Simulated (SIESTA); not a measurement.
## Converging shifted k-point meshes: TiN (I4mm, 2 atoms in the cell)

```xyz
2
Lattice="0.0000 2.1306 2.1306 2.1306 0.0000 2.1306 2.1306 2.1306 0.0000" Properties=species:S:1:pos:R:3 pbc="T T T"
Ti     0.0000     0.0000     0.0500
N      2.1306     2.1306     2.1306
```

Method: SIESTA 5.4.2 with GGA PBEsol, numerical atomic orbitals DZP, PseudoDojo PBEsol standard norm-conserving potentials (rewritten from UPF to PSML).

Base settings: XC.functional = GGA; XC.authors = PBEsol; potentials = PseudoDojo PBEsol standard; PAO.BasisSize = DZP; PAO.EnergyShift = 0.01 Ry; MeshCutoff = 350 Ry; kgrid.MonkhorstPack = 6 6 6; OccupationFunction = FD; ElectronicTemperature = 1160.45 K; MaxSCFIterations = 150.

Only quantities that move along the ladder and can be compared are tabulated.

The starting cell has typed, rounded lattice constants, without a prior relaxation at this level. Its lattice was rescaled by up to half a per cent. One atom was moved a little off its site on purpose. Spin polarisation is off; with an odd number of electrons in the cell that forces a metal, and a magnetic state may lie lower. Values carry the incompleteness of an atom-centred basis. In the base run, with a pressure of about -12 GPa the cell is away from its equilibrium volume at this level. Without a gap this mesh is coarse (it stands for a supercell whose shortest vector is 18 Å).

| kgrid.MonkhorstPack | free energy less the last step's (meV/atom) | pressure (GPa) | largest difference of a force vector from the last step's (eV/Å) |
|---|---|---|---|
| 2 2 2 shifted by 0.5 0.5 0.5 | 77.08 | -9.35 | 0.092 |
| 3 3 3 shifted by 0.5 0.5 0.5 | -69.55 | -13.67 | 0.201 |
| 4 4 4 shifted by 0.5 0.5 0.5 | 13.37 | -11.51 | 0.094 |
| 6 6 6 shifted by 0.5 0.5 0.5 | -6.72 | -12.49 | 0.021 |
| 8 8 8 shifted by 0.5 0.5 0.5 | -0.95 | -12.25 | 0.005 |
| 10 10 10 shifted by 0.5 0.5 0.5 | 0.66 | -12.18 | 0.007 |
| 13 13 13 shifted by 0.5 0.5 0.5 | 0.07 | -12.21 | 0.001 |
| 16 16 16 shifted by 0.5 0.5 0.5 | -0.04 | -12.21 | 0.001 |
| 19 19 19 shifted by 0.5 0.5 0.5 | -0.03 | -12.21 | 0.001 |
| 26 26 26 shifted by 0.5 0.5 0.5 | 0.00 | -12.21 | 0.000 |

Coarsest kgrid.MonkhorstPack that holds the pressure within 0.05 GPa of the last step, with all finer ones: 8 8 8 shifted by 0.5 0.5 0.5; the step before is off by 0.28 GPa.

Coarsest kgrid.MonkhorstPack that holds the free energy within 5 meV/atom of the last step, with all finer ones: 8 8 8 shifted by 0.5 0.5 0.5; the step before is off by 6.7 meV/atom.

Coarsest kgrid.MonkhorstPack that holds the forces within 0.01 eV/Å of the last step, with all finer ones: 8 8 8 shifted by 0.5 0.5 0.5; the step before is off by 0.021 eV/Å.
